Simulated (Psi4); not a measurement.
Internal rotation in SMILES N#CCC=O. Scanned: dihedral C2–C3–C4–O5; all other coordinates were relaxed at GFN2-xTB. Points at φ and −φ are mirror images. Heavy atoms are numbered in the order of the SMILES N#CCC=O, hydrogens after them in the order of the atoms that carry them; the mirror image has the same energies with the sign of each dihedral reversed.

Levels: PBE/def2-TZVP // GFN2-xTB (Psi4); PBE-D3(BJ)/def2-TZVP // GFN2-xTB (Psi4); wB97X-D/def2-TZVP // GFN2-xTB (Psi4); MP2/cc-pVTZ = DF-MP2 (frozen core)/cc-pVTZ // GFN2-xTB (Psi4).

Energies relative to the lowest point of each profile, in kJ/mol; the last columns give the difference from MP2:

```
φ / °  PBE/def2-TZVP  PBE-D3(BJ)/def2-TZVP  wB97X-D/def2-TZVP  MP2/cc-pVTZ  PBE/def2-TZVP − MP2/cc-pVTZ  PBE-D3(BJ)/def2-TZVP − MP2/cc-pVTZ  wB97X-D/def2-TZVP − MP2/cc-pVTZ
-----  -------------  --------------------  -----------------  -----------  ---------------------------  ----------------------------------  -------------------------------
-160             0.0                   0.0                0.0          0.2                         -0.2                                -0.2                             -0.2
-140             0.0                   0.0                0.0          0.0                          0.0                                 0.0                              0.0
-120             1.7                   1.7                1.9          1.4                          0.3                                 0.3                              0.4
-100             5.2                   5.1                5.5          4.7                          0.5                                 0.4                              0.9
-80              9.3                   9.1                9.5          8.6                          0.7                                 0.6                              0.9
-60             10.9                  10.8               10.9         10.0                          0.9                                 0.7                              0.9
-40              8.4                   8.3                8.5          7.4                          1.0                                 0.9                              1.1
-20              4.5                   4.4                4.7          3.3                          1.1                                 1.0                              1.3
0                2.7                   2.6                2.9          1.5                          1.2                                 1.1                              1.4
20               4.5                   4.4                4.7          3.3                          1.1                                 1.0                              1.3
40               8.4                   8.3                8.5          7.4                          1.0                                 0.9                              1.1
60              10.9                  10.8               10.9         10.0                          0.9                                 0.7                              0.9
80               9.3                   9.1                9.5          8.6                          0.7                                 0.6                              0.9
100              5.2                   5.1                5.5          4.7                          0.5                                 0.4                              0.9
120              1.7                   1.7                1.9          1.4                          0.3                                 0.3                              0.4
140              0.0                   0.0                0.0          0.0                          0.0                                 0.0                              0.0
160              0.0                   0.0                0.0          0.2                         -0.2                                -0.2                             -0.2
180              0.4                   0.4                0.4          0.7                         -0.3                                -0.3                             -0.3
```

PBE/def2-TZVP is furthest from MP2/cc-pVTZ at 0 (1.2 kJ/mol, above); its mean absolute difference over the points is 0.6 kJ/mol.

PBE-D3(BJ)/def2-TZVP is furthest from MP2/cc-pVTZ at 0 (1.1 kJ/mol, above); its mean absolute difference over the points is 0.5 kJ/mol.

wB97X-D/def2-TZVP is furthest from MP2/cc-pVTZ at 0 (1.4 kJ/mol, above); its mean absolute difference over the points is 0.7 kJ/mol.
